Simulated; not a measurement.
Spin states of Ga(Me)3(NH3), started from a rough parent molecule geometry. Each multiplicity (1, 3) was relaxed separately from this start (or a copy with other small noise):

```xyz
17

Ga    -0.2739     0.1622     0.1865
C      0.0596     2.1296    -0.0986
H      0.9052     2.3142    -0.7479
H      0.2466     2.6412     0.8695
H     -0.7953     2.5960    -0.5319
C      0.3912    -0.6750     1.9604
H      0.9028    -0.0421     2.5888
H      1.1058    -1.5266     1.8087
H     -0.4218    -1.0884     2.5475
C     -1.8476    -0.7858    -0.7078
H     -2.5844    -0.0115    -0.9858
H     -2.3609    -1.4801    -0.0655
H     -1.5490    -1.2905    -1.6429
N      1.3708    -0.6439    -1.1695
H      1.4835    -1.6438    -1.0071
H      2.2510    -0.1607    -0.9278
H      1.1166    -0.4949    -2.0764
```

Charge 0. Energies are electronic, without zero-point terms. Runs at multiplicity 5 are not shown (unconverged, doubtful or too high), so this orders the listed states alone. The multiplicity alone is fixed; the spatial state is the one that the search reached.

Results with PBE0/def2-TZVP (unrestricted):

```
state    ΔE (kcal/mol)  <S²>  point group                                                           bonding                              Hessian
-------  -------------  ----  -----------  ----------------------------------------------------------------  -----------------------------------
singlet            0.0  0.00          C3v  same bonds, four-coordinate with largest angles of 118° and 118°                              minimum
triplet           75.5  2.01           C1            complex of C2H9GaN + CH3 (closest contact H···H 2.4 Å)  minimum of the loosely bound pieces
```

- singlet: distances Ga1–C2 1.998 Å, Ga1–C6 1.998 Å, Ga1–C10 1.998 Å, Ga1–N14 2.192 Å; angles at Ga1 99, 99, 99, 118, 118, 118°.
- triplet: distances Ga1–C6 2.009 Å, Ga1–C10 2.010 Å, Ga1–N14 2.201 Å; angles at Ga1 98, 98, 118°.

triplet: Which piece holds the spin is not read from the run.
triplet: Distances between the pieces and their soft modes are only loosely converged.
